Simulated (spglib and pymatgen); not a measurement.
This cell was written in a non-standard basis with a shifted origin.

```cif
data_C8Ca4O16
_chemical_formula_sum 'C8 Ca4 O16'
_space_group_name_H-M_alt 'P 1'
_space_group_IT_number 1
_cell_length_a 7.48657
_cell_length_b 13.65865
_cell_length_c 6.23667
_cell_angle_alpha 63.531
_cell_angle_beta 90.000
_cell_angle_gamma 123.238
loop_
_space_group_symop_operation_xyz
  'x, y, z'
loop_
_atom_site_label
_atom_site_type_symbol
_atom_site_fract_x
_atom_site_fract_y
_atom_site_fract_z
_atom_site_occupancy
C1 C 0.81087 0.18109 0.65909 1
C2 C 0.48407 0.24979 0.02569 1
C3 C 0.48417 0.74979 0.52569 1
C4 C 0.94827 0.31849 0.39229 1
C5 C 0.27507 0.24979 0.02569 1
C6 C 0.94797 0.81819 0.02619 1
C7 C 0.27497 0.74979 0.52569 1
C8 C 0.81117 0.68139 0.02519 1
Ca1 Ca 0.70007 0.07029 0.29149 1
Ca2 Ca 0.69877 0.56899 0.61129 1
Ca3 Ca 0.06037 0.93059 0.44009 1
Ca4 Ca 0.05907 0.42929 0.75989 1
O1 O 0.93287 0.30309 0.20419 1
O2 O 0.44727 0.13729 0.18659 1
O3 O 0.44647 0.63629 0.59099 1
O4 O 0.93167 0.80189 0.24499 1
O5 O 0.31267 0.86329 0.46039 1
O6 O 0.82627 0.19649 0.84719 1
O7 O 0.67227 0.36229 0.86479 1
O8 O 0.08567 0.63629 0.59099 1
O9 O 0.08687 0.13729 0.18659 1
O10 O 0.69767 0.56789 0.23429 1
O11 O 0.31187 0.36229 0.86479 1
O12 O 0.82747 0.69769 0.80639 1
O13 O 0.06127 0.43149 0.38139 1
O14 O 0.69787 0.06809 0.66999 1
O15 O 0.67347 0.86329 0.46039 1
O16 O 0.06147 0.93169 0.81709 1
```

Task: Reduce this cell to its standard setting and name the space group.

Result: Monoclinic, point group 2/m, Pearson symbol mP28; the primitive cell holds 28 atoms. Sites, in one of the equivalent choices of origin:

Space group P2/m (No. 10); a = 6.2367 Å, b = 7.4866 Å, c = 9.6680 Å, α = 90.00°, β = 90.88°, γ = 90.00°

```json
[
 {"atom": "Ca", "site": "2n", "symmetry": "m", "x": "0.5952", "y": "0.5000", "z": "0.1808"},
 {"atom": "Ca", "site": "2m", "symmetry": "m", "x": "0.5863", "y": "0.0000", "z": "0.3205"},
 {"atom": "C", "site": "2j", "symmetry": "2", "x": "0.5000", "y": "0.1046", "z": "0.0000"},
 {"atom": "C", "site": "2l", "symmetry": "2", "x": "0.5000", "y": "0.3955", "z": "0.5000"},
 {"atom": "C", "site": "2n", "symmetry": "m", "x": "0.0689", "y": "0.5000", "z": "0.0684"},
 {"atom": "C", "site": "2m", "symmetry": "m", "x": "0.0647", "y": "0.0000", "z": "0.4313"},
 {"atom": "O", "site": "4o", "symmetry": "1", "x": "0.5482", "y": "0.1804", "z": "0.1135"},
 {"atom": "O", "site": "4o", "symmetry": "1", "x": "0.5484", "y": "0.3198", "z": "0.3875"},
 {"atom": "O", "site": "2n", "symmetry": "m", "x": "0.2714", "y": "0.5000", "z": "0.0521"},
 {"atom": "O", "site": "2n", "symmetry": "m", "x": "0.0267", "y": "0.5000", "z": "0.8181"},
 {"atom": "O", "site": "2m", "symmetry": "m", "x": "0.0374", "y": "0.0000", "z": "0.6817"},
 {"atom": "O", "site": "2m", "symmetry": "m", "x": "0.2682", "y": "0.0000", "z": "0.4467"}
]
```

The structure is the DFT-relaxed one (GGA, GGA+U or r2SCAN) of Materials Project entry mp-558543. Analysis: spglib and pymatgen, 0.01 Å.
